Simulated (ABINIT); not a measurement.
# Worked example: self-consistent single point of VN (Fm-3m, 2 atoms in the cell) in ABINIT

Computed with PBE, norm-conserving pseudopotentials (PseudoDojo nc-sr-05 PBE standard) (plane waves; ABINIT 10.0.3).

This input was run:

```
# VN, PseudoDojo nc-sr-05 PBE standard
pp_dirpath "./"
pseudos "V.upf, N.upf"
acell 2.9274220741 2.9274220741 2.9274220741 Angstrom
rprim
         0.0000000000    0.7071067812    0.7071067812
         0.7071067812    0.0000000000    0.7071067812
         0.7071067812    0.7071067812    0.0000000000
natom 2
ntypat 2
znucl 23 7
typat 1 2
xcart
         0.0000000000    0.0000000000    0.0000000000
         3.9117330780    3.9117330780    3.9117330780
ecut 42
occopt 7
tsmear 0.00367493
nband 14
kptopt 1
ngkpt 18 18 18
nshiftk 1
shiftk 0 0 0
nstep 80
tolvrs 1.0e-10
prtwf 0
prtden 0
enunit 1
```

Log, with long lists cut:

```
 Symmetries : space group Fm -3 m (#225); Bravais cF (face-center cubic)

 -outvars: echo values of preprocessed input variables --------
            acell      5.5320259954E+00  5.5320259954E+00  5.5320259954E+00 Bohr
             ecut      4.20000000E+01 Hartree
           enunit           1
              ixc     -101130
         kptrlatt       18    0    0      0   18    0      0    0   18
          kptrlen      9.95764679E+01
            natom           2
            nband          14
            ngfft          36      36      36
             nkpt         195
            nstep          80
             nsym          48
           ntypat           2
           occopt           7
            rprim      0.0000000000E+00  7.0710678120E-01  7.0710678120E-01
                       7.0710678120E-01  0.0000000000E+00  7.0710678120E-01
                       7.0710678120E-01  7.0710678120E-01  0.0000000000E+00
          spgroup         225
           tolvrs      1.00000000E-10
           tsmear      3.67493000E-03 Hartree
            typat      1  2
             xred      0.0000000000E+00  0.0000000000E+00  0.0000000000E+00
                       5.0000000000E-01  5.0000000000E-01  5.0000000000E-01
            znucl       23.00000    7.00000

== DATASET  1 ==================================================================

 Real(R)+Recip(G) space primitive vectors, cartesian coordinates (Bohr,Bohr^-1):
 R(1)=  0.0000000  3.9117331  3.9117331  G(1)= -0.1278206  0.1278206  0.1278206
 R(2)=  3.9117331  0.0000000  3.9117331  G(2)=  0.1278206 -0.1278206  0.1278206
 R(3)=  3.9117331  3.9117331  0.0000000  G(3)=  0.1278206  0.1278206 -0.1278206
 Unit cell volume ucvol=  1.1971199E+02 bohr^3
 Angles (23,13,12)=  6.00000000E+01  6.00000000E+01  6.00000000E+01 degrees

 getcut: wavevector=  0.0000  0.0000  0.0000  ngfft=  36  36  36
         ecut(hartree)=     42.000   => boxcut(ratio)=   2.23064

12 -101130 2 -1 1536                          pspcod,pspxc,lmax,lloc,mmax
     nproj     2     2     2

12 -101130 1 -1 1058                          pspcod,pspxc,lmax,lloc,mmax
     nproj     2     2     0

   3.42498480E+02                                ecore*ucvol(ha*bohr**3)

_setup2: Arith. and geom. avg. npw (full set) are    1556.567    1556.547

--- !BeginCycle
solver: {iscf: 7, nstep: 80, nline: 4, wfoptalg: 0, }
tolerances: {tolvrs: 1.00E-10, }
...

     iter   Etot(hartree)      deltaE(h)  residm     vres2
 ETOT  1  -83.947392938221    -8.395E+01 3.728E-01 1.461E+03
 ETOT  2  -81.633649666674     2.314E+00 3.452E-01 1.329E+04
 ETOT  3  -84.242954666109    -2.609E+00 8.963E-02 6.677E+01
 ETOT  4  -84.251622041408    -8.667E-03 2.698E-02 2.219E+01
 ETOT  5  -84.254246623826    -2.625E-03 1.035E-02 7.140E+00
 ETOT  6  -84.255480936149    -1.234E-03 3.581E-03 2.777E-01
 ETOT  7  -84.255529427435    -4.849E-05 2.108E-03 1.884E-02
 ETOT  8  -84.255532756932    -3.329E-06 1.267E-03 2.871E-04
 ETOT  9  -84.255532808582    -5.165E-08 4.409E-04 4.283E-06
 ETOT 10  -84.255532809352    -7.706E-10 4.930E-04 2.392E-08
 ETOT 11  -84.255532809355    -3.126E-12 1.684E-04 2.385E-10
 ETOT 12  -84.255532809354     1.080E-12 2.082E-04 9.390E-13

 At SCF step   12       vres2   =  9.39E-13 < tolvrs=  1.00E-10 =>converged.

 Cartesian components of stress tensor (hartree/bohr^3)
  sigma(1 1)=  1.78984270E-04  sigma(3 2)=  0.00000000E+00
  sigma(2 2)=  1.78984270E-04  sigma(3 1)=  0.00000000E+00
  sigma(3 3)=  1.78984270E-04  sigma(2 1)=  0.00000000E+00

 ----iterations are completed or convergence reached----

 reduced coordinates (array xred) for    2 atoms
       0.000000000000      0.000000000000      0.000000000000
       0.500000000000      0.500000000000      0.500000000000
 cartesian forces (eV/Angstrom) at end:
    1     -0.00000000000000    -0.00000000000000    -0.00000000000000
    2     -0.00000000000000    -0.00000000000000    -0.00000000000000
 frms,max,avg= 0.0000000E+00 0.0000000E+00   0.000E+00  0.000E+00  0.000E+00 e/A
 length scales=  5.532025995413  5.532025995413  5.532025995413 bohr
              =  2.927422074100  2.927422074100  2.927422074100 angstroms
 Fermi (or HOMO) energy (eV) =  13.96291   Average Vxc (eV)= -13.62175
 Eigenvalues (   eV  ) for nkpt= 195  k points:
 kpt#   1, nband= 14, wtk=  0.00017, kpt=  0.0000  0.0000  0.0000 (reduced coord)
 -51.48105  -25.12228  -25.12228  -25.12228   -3.90623   11.73427   11.73427   11.73427
  12.46530   12.46530   12.46530   13.51499   13.51499   19.76167
 prteigrs : prtvol=0 or 1, do not print more k-points.

--- !EnergyTerms
comment             : Components of total free energy in Hartree
kinetic             :  3.74719935349930E+01
hartree             :  1.49085263714345E+01
xc                  : -1.45341072091921E+01
Ewald energy        : -6.58997234941490E+01
psp_core            :  2.86102076135729E+00
local_psp           : -5.87525948962090E+01
non_local_psp       : -3.10375324698762E-01
internal            : -8.42552602564641E+01
'-kT*entropy'       : -2.72552890072686E-04
total_energy        : -8.42555328093542E+01
total_energy_eV     : -2.29270964560416E+03
band_energy         : -6.76304656175876E+00
...

-Cartesian components of stress tensor (GPa)         [Pressure= -5.2659E+00 GPa]
- sigma(1 1)=  5.26589814E+00  sigma(3 2)=  0.00000000E+00
- sigma(2 2)=  5.26589814E+00  sigma(3 1)=  0.00000000E+00
- sigma(3 3)=  5.26589814E+00  sigma(2 1)=  0.00000000E+00

 Calculation completed.
```

The run converged in 12 iterations.

The starting cell has typed, rounded lattice constants, without a prior relaxation at this level. Spin polarisation is off, so a magnetic state, if there is one, cannot be reached. With a pressure of about -5 GPa the cell is away from its equilibrium volume at this level.

Cost on one core of a shared machine: roughly 2 min.
